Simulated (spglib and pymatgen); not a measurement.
**LuNi₂B₂C: one structure**

Space group I4/mmm (No. 139); a = b = 3.466 Å, c = 10.546 Å, α = β = γ = 90.00°

```csv
atom,site,symmetry,x,y,z
Lu,2a,4/mmm,0.0000,0.0000,0.0000
Ni,4d,-4m2,0.0000,0.5000,0.2500
B,4e,4mm,0.0000,0.0000,0.3590
C,2b,4/mmm,0.0000,0.0000,0.5000
```

Q: Which lines does a powder of this crystal give with Cu Kα radiation (λ = 1.54184 Å)?

A: Simulated powder pattern, Cu Kα, λ = 1.54184 Å (kinematic, ideal powder, no thermal factors, no anomalous dispersion; the 30 strongest lines at most, above 1 %, up to 2θ = 90°):

| 2θ (°) | d (Å) | I/Imax (%) | hkl |
|---|---|---|---|
| 16.81 | 5.273 | 5.3 | (002) |
| 27.08 | 3.293 | 68 | (101) |
| 34.00 | 2.637 | 38 | (004) |
| 36.40 | 2.468 | 45 | (103) |
| 36.67 | 2.451 | 3.6 | (110) |
| 40.59 | 2.223 | 100 | (112) |
| 50.66 | 1.802 | 16 | (105) |
| 50.87 | 1.795 | 1.2 | (114) |
| 52.83 | 1.733 | 25 | (200) |
| 55.84 | 1.646 | 1.4 | (202) |
| 60.36 | 1.534 | 17 | (211) |
| 64.33 | 1.448 | 23 | (204) |
| 65.33 | 1.428 | 25 | (116) |
| 65.85 | 1.418 | 16 | (213) |
| 67.83 | 1.382 | 5.7 | (107) |
| 71.58 | 1.318 | 4.8 | (008) |
| 76.22 | 1.249 | 10.0 | (215) |
| 77.97 | 1.225 | 7.7 | (220) |
| 84.33 | 1.148 | 3.4 | (301) |
| 87.85 | 1.111 | 9.9 | (224) |
| 87.97 | 1.110 | 3.5 | (109) |
| 89.24 | 1.098 | 3.8 | (303) |

Structure: Materials Project mp-6544, relaxed with DFT. (spglib and pymatgen; tolerance 0.01 Å.)
